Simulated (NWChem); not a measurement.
System: C3H4ClF; SMILES FC1(Cl)CC1

Program: NWChem. Medium grid unless said otherwise, to which SCAN and Minnesota functionals are sensitive. Geometry: optimised at B3LYP/6-31G* (spherical d). B3LYP is NWChem's, with the RPA form of VWN correlation. Total energies of different functionals are on different scales.

```csv
level,energy (Ha),highest occupied level (eV),orbital gap (eV),dipole (D)
PBE/def2-SVP,-675.9830,-6.46,6.22,1.96
B3LYP/def2-SVP,-676.4304,-7.64,8.27,2.05
Hartree-Fock/def2-SVP,-674.5102,-11.35,16.16,2.45
PBE0/def2-SVP,-676.0370,-7.96,8.79,2.14
TPSSh/def2-SVP,-676.4450,-7.19,7.51,2.15
r2SCAN/def2-SVP,-676.2764,-6.84,6.83,2.17
```
